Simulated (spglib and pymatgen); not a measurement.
**PbIF structure problem**

Space group P4/nmm, origin choice 1 (No. 129); a = b = 4.2359 Å, c = 9.4597 Å, α = β = γ = 90.00°

```
atom  site  symmetry       x       y       z
----  ----  --------  ------  ------  ------
Pb      2c       4mm  0.5000  0.0000  0.1573
I       2c       4mm  0.0000  0.5000  0.3282
F       2a      -4m2  0.0000  0.0000  0.0000
```

Question: Which lines does a powder of this crystal give with Fe Kα radiation (λ = 1.93735 Å)?

Answer: Simulated powder pattern, Fe Kα, λ = 1.93735 Å (kinematic, ideal powder, no thermal factors, no anomalous dispersion; the 30 strongest lines at most, above 1 %, up to 2θ = 90°):

```
2θ (°)  I/Imax (%)    hkl
------  ----------  -----
11.75           19  (001)
23.64           13  (002)
29.02          6.5  (101)
35.76          100  (102)
37.74           49  (110)
45.01           18  (112)
45.04          1.5  (103)
48.36          3.7  (004)
52.98          3.9  (113)
54.44           23  (200)
55.90          1.9  (201)
55.95           24  (104)
60.15          4.9  (202)
62.87          2.0  (211)
62.92           11  (114)
66.85           36  (212)
68.22          2.2  (105)
75.75          4.5  (204)
75.82          4.1  (006)
80.60          7.8  (220)
81.87           17  (214)
85.45          2.1  (222)
87.95          9.8  (116)
```

Structure: Materials Project mp-22969, relaxed with DFT. Analysis: spglib and pymatgen, 0.01 Å.
